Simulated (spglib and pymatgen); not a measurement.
# CuH12(IN)4 in C2/m

Space group C2/m (No. 12); a = 11.9965 Å, b = 9.1372 Å, c = 6.6445 Å, α = γ = 90.00°, β = 110.92°

```csv
atom,site,symmetry,x,y,z
Cu,2b,2/m,0.0000,0.5000,0.0000
H,8j,1,0.1093,0.3722,0.3667
H,8j,1,0.1721,0.3207,0.1937
H,8j,1,0.0460,0.2443,0.1878
I,4i,m,0.0886,0.0000,0.7190
I,4i,m,0.2939,0.0000,0.2150
N,8j,1,0.0915,0.3416,0.2099
```

### Question
Do the factor-group analysis of the Γ-point phonons.

### Answer
Point group 2/m, 21 atoms in the primitive cell, 63 modes. Γ = 16Ag + 14Bg + 15Au + 18Bu. Acoustic: Au + 2Bu. IR active: 14Au + 16Bu. Raman active: 16Ag + 14Bg. Silent: none. (Labels as in phonopy's character tables, standard setting.)

### Question
Which tensor components does the point group allow?

### Answer
- Point group = 2/m
- Centre of inversion = yes
- Chiral (Sohncke) group = no
- Spontaneous polarisation = forbidden
- Dielectric tensor = 4 independent; non-zero ε11, ε22, ε33, ε13
- Piezoelectric tensor = all zero
- Elastic tensor = 13 independent; non-zero C11, C12, C13, C15, C22, C23, C25, C33, C35, C44, C46, C55, C66

(Cartesian frame: b along y, a along x; Voigt indices.)

Coordinates from mp-634716 of the Materials Project (computed, not measured). (spglib and pymatgen; tolerance 0.01 Å.)
